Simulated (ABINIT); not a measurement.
Troubleshooting ABINIT: a failed run on Te2Mo (P6_3/mmc, 6 atoms in the cell). The aim is a self-consistent single point with DFT, LDA (PW92), plane waves, norm-conserving pseudopotentials (PseudoDojo nc-sr-04 LDA standard).

Cell that was meant: a = 3.4983 Å, b = 3.4983 Å, c = 14.3709 Å, α = 90.00°, β = 90.00°, γ = 120.00°.

Part of the input:

```
# Te2Mo, PseudoDojo nc-sr-04 LDA standard
pp_dirpath "./"
pseudos "Te.upf, Mo_pbe.upf"
acell 3*1.0 Angstrom
rprim
         3.4982589059    0.0000002718    0.0000000000
```

Output (repeated stretches shortened):

```
   HAVE_FC_IEEE_EXCEPTIONS          HAVE_FC_INT_QUAD             HAVE_FC_IOMSG

     HAVE_FC_ISO_C_BINDING  HAVE_FC_ISO_FORTRAN_2008        HAVE_FC_LONG_LINES

        HAVE_FC_MOVE_ALLOC  HAVE_FC_ON_THE_FLY_SHAPE           HAVE_FC_PRIVATE

         HAVE_FC_PROTECTED           HAVE_FC_SHIFTLR         HAVE_FC_STREAM_IO

            HAVE_FC_SYSTEM                HAVE_FFTW3          HAVE_FORTRAN2003

                 HAVE_HDF5             HAVE_HDF5_MPI        HAVE_LIBPAW_ABINIT

      HAVE_LIBTETRA_ABINIT                HAVE_LIBXC                  HAVE_MPI

                 HAVE_MPI2         HAVE_MPI2_INPLACE       HAVE_MPI_IALLGATHER

       HAVE_MPI_IALLREDUCE        HAVE_MPI_IALLTOALL       HAVE_MPI_IALLTOALLV

           HAVE_MPI_IBCAST         HAVE_MPI_IGATHERV        HAVE_MPI_INTEGER16

               HAVE_MPI_IO HAVE_MPI_TYPE_CREATE_S...               HAVE_NETCDF

       HAVE_NETCDF_FORTRAN   HAVE_NETCDF_FORTRAN_MPI           HAVE_NETCDF_MPI

             HAVE_OS_LINUX         HAVE_TIMER_ABINIT
 ++++++++++++++++++++++++++++++++++++++++++++++++++++++++++++++++++++++++++++++

 Netcdf library supports MPI-IO
-instrng: 32 lines of input have been read from file run.abi

 For atom type 1, psp file is ./Te.upf
 For atom type 2, psp file is ./Mo_pbe.upf

--- !ERROR
src_file: m_pspheads.F90
src_line: 133
mpi_rank: 0
message: |
    Fortran open returned iostat: 2 while opening file: ./Mo_pbe.upf
    Runtime error message: Cannot open file './Mo_pbe.upf': No such file or directory
...

 abinit_abort: decision taken to exit. Check above messages for more info
Abort(13) on node 0 (rank 0 in comm 0): application called MPI_Abort(MPI_COMM_WORLD, 13) - process 0

--- !ERROR
src_file: m_pspheads.F90
src_line: 133
mpi_rank: 0
message: |
    Fortran open returned iostat: 2 while opening file: ./Mo_pbe.upf
    Runtime error message: Cannot open file './Mo_pbe.upf': No such file or directory
...
```

Task: From the messages shown, name the fault and mend the input.

Result: The fault is a potential or basis that cannot be found. The input names a file or set that is not where the program looks, or that does not exist under that name. To fix it, correct the name or place the file. The program stopped before any SCF iteration.

An input that runs soundly differs in these lines (not the only fix; some lines may just follow from the change or write a value another way):
```diff
-pseudos "Te.upf, Mo_pbe.upf"
+pseudos "Te.upf, Mo.upf"
```

With that input, the run converged in 15 iterations: free energy E − TS -15212.27 eV; pressure 0.85 GPa; largest force (vector length) 0.495 eV/Å (DFT, LDA (PW92), plane waves, norm-conserving pseudopotentials (PseudoDojo nc-sr-04 LDA standard)).

On the sound input: the starting cell comes from a database of computed structures (which also holds hypothetical and non-ambient phases and stackings), without a prior relaxation at this level. Its lattice was rescaled by a random factor within 2.5 % of one. Spin polarisation is off.
